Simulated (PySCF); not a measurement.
Gas-phase reaction: Ga(OH)3 + 3 F2 → GaF3 + 3 HOF

Energies from PySCF, thermal terms from the rigid-rotor harmonic-oscillator model, ideal gas at 1 bar. † marks an energy on the PBE0/def2-TZVP geometry and frequencies; other levels use their own. CCSD(T) freezes the core. All species are closed-shell singlets. Ga: all electrons, no relativistic terms. Ga(OH)3: computed as isolated molecules; such fragments, hydroxides, amides, oligomers or adducts are transient or little studied in the gas. CCSD(T) isn't extrapolated to the basis-set limit.

CCSD(T)/def2-TZVPP† gives ΔH°(298 K) = -406 kJ.

### Question
What do PBE/def2-SVP, BLYP/def2-TZVP†, PBE0/def2-QZVP† give?

### Answer
PBE/def2-SVP: -397 kJ; BLYP/def2-TZVP†: -409 kJ; PBE0/def2-QZVP†: -429 kJ. For scale, ΔH°(298 K) is -406 kJ at this level, -420 kJ at ωB97M-V/def2-TZVP†, and runs from -492 to -349 kJ over the 20 levels computed.
